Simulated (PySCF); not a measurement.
disilene (H4Si2), SMILES [SiH2]=[SiH2].

The structure is a stationary point at PBE-D3(BJ)/def2-TZVP.

All values below come from PBE-D3(BJ)/def2-TZVP (PySCF).

Frequencies are harmonic and unscaled.

Computed harmonic wavenumbers and intensities:
| mode | ν (cm⁻¹) | IR (km/mol) | moving atoms (share of kinetic energy) |
|---|---|---|---|
| 1 | 314 | 0.0 | H 74 %, Si 26 % |
| 2 | 322 | 13.1 | H 98 % |
| 3 | 410 | 21.0 | H 93 % |
| 4 | 507 | 0.0 | H 100 % |
| 5 | 549 | 0.0 | Si 81 %, H 19 % |
| 6 | 586 | 0.0 | H 83 %, Si 17 % |
| 7 | 877 | 157.6 | H 95 % |
| 8 | 909 | 0.0 | H 92 % |
| 9 | 2161 | 87.9 | H 98 % |
| 10 | 2164 | 0.0 | H 98 % |
| 11 | 2184 | 0.0 | H 95 % |
| 12 | 2195 | 107.2 | H 95 % |
